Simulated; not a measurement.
Dissociation curve of Mg2, singlet.

- RMP2 = MP2 on RHF/aug-cc-pVDZ, frozen core
- RCCSD(T) = CCSD(T) on RHF/aug-cc-pVDZ, frozen core
- UMP2 = MP2 on UHF/aug-cc-pVDZ, frozen core
- UCCSD(T) = CCSD(T) on UHF/aug-cc-pVDZ, frozen core
- MRCISD+Q = FIC MRCISD+Q on CASSCF(4,8)/aug-cc-pVDZ, frozen core
- NEVPT4(SD) = FIC NEVPT4(SD) on CASSCF(4,8)/aug-cc-pVDZ, frozen core
- RCCSDT = unnamed code with CCSDT on RHF/aug-cc-pVDZ, frozen core
- RCCSDT(Q) = CCSDT(Q) on RHF/aug-cc-pVDZ, frozen core run with an electronic-structure code
- UCCSDT = CCSDT on UHF/aug-cc-pVDZ, frozen core
- UCCSDT(Q) = CCSDT(Q) on UHF/aug-cc-pVDZ, frozen core
- RKS-PBE = restricted PBE/aug-cc-pVDZ run with an electronic-structure code
- UKS-PBE = unrestricted PBE/aug-cc-pVDZ
- RKS-B3LYP = restricted B3LYP/aug-cc-pVDZ run with an electronic-structure code
- UKS-B3LYP = unrestricted B3LYP/aug-cc-pVDZ
- FCI = full CI/aug-cc-pVDZ, frozen core

All curves are set to zero at 4.16 Å and compared with full CI in the same basis at 4.16, 4.48, 4.91, 5.33, 5.97, 6.38, 7.20, 7.90, 8.72, 9.72, 10.88 Å.

### Question
Which method stays most parallel to full CI over these points, and which least?

### Answer
UCCSDT(Q) has the smallest spread and UKS-PBE the largest. In order (kcal/mol): UCCSDT(Q) 0.01, RCCSDT(Q) 0.01, UCCSDT 0.03, RCCSDT 0.03, RMP2 0.13, UMP2 0.13, MRCISD+Q 0.16, UCCSD(T) 0.19, RCCSD(T) 0.19, NEVPT4(SD) 0.25, RKS-B3LYP 0.54, UKS-B3LYP 0.54, RKS-PBE 1.52, UKS-PBE 1.52.

Errors against full CI at some of the points (kcal/mol):

```tsv
method	5.33 Å	6.38 Å	8.72 Å	10.88 Å
UCCSDT(Q)	0.0	0.0	0.0	0.0
RCCSDT(Q)	0.0	0.0	0.0	0.0
UCCSDT	0.0	0.0	0.0	0.0
RCCSDT	0.0	0.0	0.0	0.0
RMP2	-0.1	-0.1	-0.1	-0.1
UMP2	-0.1	-0.1	-0.1	-0.1
MRCISD+Q	-0.1	-0.1	-0.2	-0.2
UCCSD(T)	-0.1	-0.2	-0.2	-0.2
RCCSD(T)	-0.1	-0.2	-0.2	-0.2
NEVPT4(SD)	-0.2	-0.2	-0.2	-0.2
RKS-B3LYP	0.1	-0.2	-0.4	-0.4
UKS-B3LYP	0.1	-0.2	-0.4	-0.4
RKS-PBE	1.4	1.5	1.5	1.5
UKS-PBE	1.4	1.5	1.5	1.5
```

At the minimum RCCSD(T), UCCSD(T), MRCISD+Q, NEVPT4(SD) lies far from FCI: another state is possible. The unrestricted determinant behind UMP2, UCCSD(T), UCCSDT, UCCSDT(Q) is spin-contaminated at 2.74 to 3.70 Å (<S²> up to 0.6, against 0.00 for a pure singlet).
